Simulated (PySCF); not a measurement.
AlCl$_{2}$ (SMILES [Cl][Al+][Cl]), charge +1, singlet, at a GFN2-xTB geometry (such geometries of metal compounds can be far from the true shape); CCSD(T)/def2-SVP in PySCF.

Input for PySCF:
```python
from pyscf import gto, scf, cc

mol = gto.M(
    atom='''
Al    0.00000000    0.00000000    0.00000000
Cl    0.00000000    0.00000000    1.98011133
Cl   -0.00000000   -0.00000000   -1.98011133
''',
    basis='def2-svp',
    charge=1,
    verbose=4,
)

mf = scf.RHF(mol)
mf.kernel()

mycc = cc.CCSD(mf, frozen=15)
mycc.kernel()
et = mycc.ccsd_t()
print('E(CCSD(T)) = %.10f' % (mycc.e_tot + et))
```

### Question
Write the output that PySCF gives for this input, abridged.

### Answer

```
PySCF version 2.14.0

[INPUT] verbose = 4
[INPUT] num. atoms = 3
[INPUT] num. electrons = 46
[INPUT] charge = 1
[INPUT] spin (= nelec alpha-beta = 2S) = 0
[INPUT] symmetry False subgroup None
[INPUT] Mole.unit = angstrom
[INPUT] Symbol           X                Y                Z      unit          X                Y                Z       unit  Magmom
[INPUT]  1 Al     0.000000000000   0.000000000000   0.000000000000 AA    0.000000000000   0.000000000000   0.000000000000 Bohr   0.0
[INPUT]  2 Cl     0.000000000000   0.000000000000   1.980111330000 AA    0.000000000000   0.000000000000   3.741868109848 Bohr   0.0
[INPUT]  3 Cl     0.000000000000   0.000000000000  -1.980111330000 AA    0.000000000000   0.000000000000  -3.741868109848 Bohr   0.0

nuclear repulsion = 156.739891087124
number of shells = 24
number of NR pGTOs = 108
number of NR cGTOs = 54
basis = def2-svp
ecp = {}

******** <class 'pyscf.scf.hf.RHF'> ********
method = RHF
initial guess = minao
damping factor = 0
level_shift factor = 0
DIIS = <class 'pyscf.scf.diis.CDIIS'>
diis_start_cycle = 1
diis_space = 8
diis_damp = 0
SCF conv_tol = 1e-09
SCF conv_tol_grad = None
SCF max_cycles = 50
direct_scf = True
direct_scf_tol = 1e-13
Set gradient conv threshold to 3.16228e-05
Initial guess from minao.
init E= -1160.93697099747
  HOMO = -0.476816825463726  LUMO = -0.083952659641934  gap/eV = 10.69038
cycle= 1 E= -1160.32216036373  delta_E= 0.615  |g|= 0.411  |ddm|= 1.97
  HOMO = -0.714332790107612  LUMO = -0.252762149689047  gap/eV = 12.55998
cycle= 2 E= -1160.38088893725  delta_E= -0.0587  |g|= 0.17  |ddm|= 0.842
  HOMO = -0.714650010756765  LUMO = -0.205025338531376  gap/eV = 13.86759
cycle= 3 E= -1160.38991633923  delta_E= -0.00903  |g|= 0.0264  |ddm|= 0.263
  HOMO = -0.706883772553464  LUMO = -0.199036893182895  gap/eV = 13.81922
cycle= 4 E= -1160.39025643566  delta_E= -0.00034  |g|= 0.00587  |ddm|= 0.0441
  HOMO = -0.708107793433607  LUMO = -0.199721609057653  gap/eV = 13.83389
cycle= 5 E= -1160.39027965703  delta_E= -2.32e-05  |g|= 0.00169  |ddm|= 0.0125
  HOMO = -0.707867421355433  LUMO = -0.199872827580592  gap/eV = 13.82324
cycle= 6 E= -1160.39028221568  delta_E= -2.56e-06  |g|= 0.000374  |ddm|= 0.00475
  HOMO = -0.707884714318549  LUMO = -0.19990464328578  gap/eV = 13.82284
cycle= 7 E= -1160.39028235194  delta_E= -1.36e-07  |g|= 7.38e-05  |ddm|= 0.00112
  HOMO = -0.707881397506101  LUMO = -0.19990432857506  gap/eV = 13.82276
cycle= 8 E= -1160.39028235687  delta_E= -4.93e-09  |g|= 1.04e-05  |ddm|= 0.000254
  HOMO = -0.707881091646694  LUMO = -0.19990441208508  gap/eV = 13.82275
cycle= 9 E= -1160.39028235695  delta_E= -8.07e-11  |g|= 1.2e-06  |ddm|= 3.62e-05
  HOMO = -0.707881175037377  LUMO = -0.199904399220787  gap/eV = 13.82275
Extra cycle  E= -1160.39028235695  delta_E= 1.36e-12  |g|= 4.14e-07  |ddm|= 2.99e-06
converged SCF energy = -1160.39028235695

******** <class 'pyscf.cc.ccsd.CCSD'> ********
CC2 = 0
CCSD nocc = 8, nmo = 39
frozen orbitals 15
max_cycle = 50
direct = 0
conv_tol = 1e-07
conv_tol_normt = 1e-05
diis_space = 6
diis_start_cycle = 0
diis_start_energy_diff = 1e+09
Init t2, MP2 energy = -1160.6956462789  E_corr(MP2) -0.305363921951688
Init E_corr(CCSD) = -0.305363921951763
cycle = 1  E_corr(CCSD) = -0.323816822515525  dE = -0.0184529006  norm(t1,t2) = 0.0445608
cycle = 2  E_corr(CCSD) = -0.32933373379128  dE = -0.00551691128  norm(t1,t2) = 0.0137794
cycle = 3  E_corr(CCSD) = -0.330325682156158  dE = -0.000991948365  norm(t1,t2) = 0.0072149
cycle = 4  E_corr(CCSD) = -0.3312781415715  dE = -0.000952459415  norm(t1,t2) = 0.00274615
cycle = 5  E_corr(CCSD) = -0.331164362024519  dE = 0.000113779547  norm(t1,t2) = 0.00050044
cycle = 6  E_corr(CCSD) = -0.331157137095432  dE = 7.22492909e-06  norm(t1,t2) = 0.000117106
cycle = 7  E_corr(CCSD) = -0.331158732205683  dE = -1.59511025e-06  norm(t1,t2) = 2.82348e-05
cycle = 8  E_corr(CCSD) = -0.331159037483791  dE = -3.05278109e-07  norm(t1,t2) = 6.16415e-06
cycle = 9  E_corr(CCSD) = -0.331158924532362  dE = 1.1295143e-07  norm(t1,t2) = 1.65942e-06
cycle = 10  E_corr(CCSD) = -0.331158921438636  dE = 3.09372539e-09  norm(t1,t2) = 5.64551e-07
CCSD converged
E(CCSD) = -1160.721441278386  E_corr = -0.3311589214386362
CCSD(T) correction = -0.0080322075028523
E(CCSD(T)) = -1160.7294734859
```
